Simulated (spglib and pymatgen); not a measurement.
```yaml
crystal:
  lattice:
    - [0.00000, 4.94878, 4.94878]
    - [4.94878, 0.00000, 4.94878]
    - [4.94878, 4.94878, 0.00000]
  atoms:
    - { symbol: Dy, position: [0.12500, 0.62500, 0.12500] }
    - { symbol: Dy, position: [0.12500, 0.12500, 0.12500] }
    - { symbol: Dy, position: [0.62500, 0.12500, 0.12500] }
    - { symbol: Dy, position: [0.12500, 0.12500, 0.62500] }
    - { symbol: Mn, position: [0.62500, 0.62500, 0.62500] }
    - { symbol: Mn, position: [0.12500, 0.62500, 0.62500] }
    - { symbol: Mn, position: [0.62500, 0.62500, 0.12500] }
    - { symbol: Mn, position: [0.62500, 0.12500, 0.62500] }
    - { symbol: O, position: [0.29700, 0.70300, 0.70300] }
    - { symbol: O, position: [0.95300, 0.54700, 0.95300] }
    - { symbol: O, position: [0.70300, 0.29700, 0.29700] }
    - { symbol: O, position: [0.54700, 0.95300, 0.54700] }
    - { symbol: O, position: [0.70300, 0.29700, 0.70300] }
    - { symbol: O, position: [0.95300, 0.95300, 0.54700] }
    - { symbol: O, position: [0.29700, 0.70300, 0.29700] }
    - { symbol: O, position: [0.54700, 0.54700, 0.95300] }
    - { symbol: O, position: [0.70300, 0.70300, 0.29700] }
    - { symbol: O, position: [0.54700, 0.95300, 0.95300] }
    - { symbol: O, position: [0.29700, 0.29700, 0.70300] }
    - { symbol: O, position: [0.95300, 0.54700, 0.54700] }
    - { symbol: O, position: [0.00000, 0.00000, 0.00000] }
    - { symbol: O, position: [0.25000, 0.25000, 0.25000] }
```

Give the reciprocal lattice vectors (with 2π) and the volume of the Brillouin zone.

rows in 1/Å:
```
-0.6348   0.6348   0.6348
 0.6348  -0.6348   0.6348
 0.6348   0.6348  -0.6348
```

Zone volume 1.023 Å⁻³.

Reduce the Γ-centred 6×6×6 Monkhorst–Pack mesh by symmetry and time reversal: how many points are left?

16 of 216.

Give a standard band path and its points in this reciprocal basis.

Several could match; the one computed here: the path of Hinuma et al. (seekpath, lattice type cF2): Γ–X, X–U, K–Γ, Γ–L, L–W, W–X.

```
point      k1      k2      k3
-----  ------  ------  ------
Γ      0.0000  0.0000  0.0000
X      0.5000  0.0000  0.5000
U      0.6250  0.2500  0.6250
K      0.3750  0.3750  0.7500
L      0.5000  0.5000  0.5000
W      0.5000  0.2500  0.7500
```

The structure is the DFT-relaxed one (GGA, GGA+U or r2SCAN) of Materials Project entry mp-755869. (spglib and pymatgen; tolerance 0.01 Å.)
